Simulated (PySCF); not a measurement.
Gas-phase reaction: Al2O2 + 6 OH → 2 AlH3 + 4 O2

Computed with PySCF (xtb for GFN2) and rigid-rotor harmonic-oscillator thermochemistry at 1 bar. † marks an energy on the PBE0/def2-TZVP geometry and frequencies; other levels use their own. 6-31G* has spherical d functions here. Open shells (unrestricted): OH (multiplicity 2), O2 (multiplicity 3); the rest are closed-shell singlets. GFN2 has no spin-polarisation term. Spin-orbit splitting is ignored; it lowers the true energy and changes the entropy of OH. B3LYP is the form with VWN-RPA correlation. AlH3: computed as isolated molecules; such fragments, hydroxides, amides, oligomers or adducts are transient or little studied in the gas. Strong static correlation: Al2O2.

GFN2-xTB gives ΔH°(298 K) = 314 kJ.

**Question.** What do HF/def2-TZVP†, B3LYP/6-31G*, PBE/def2-TZVP† give?

**Answer.** HF/def2-TZVP†: 518 kJ; B3LYP/6-31G*: 119 kJ; PBE/def2-TZVP†: 162 kJ. For scale, ΔH°(298 K) is 314 kJ at this level, 280 kJ at ωB97M-V/def2-TZVP†, and runs from 70 to 518 kJ over the 19 levels computed († marks an energy on the PBE0/def2-TZVP geometry).
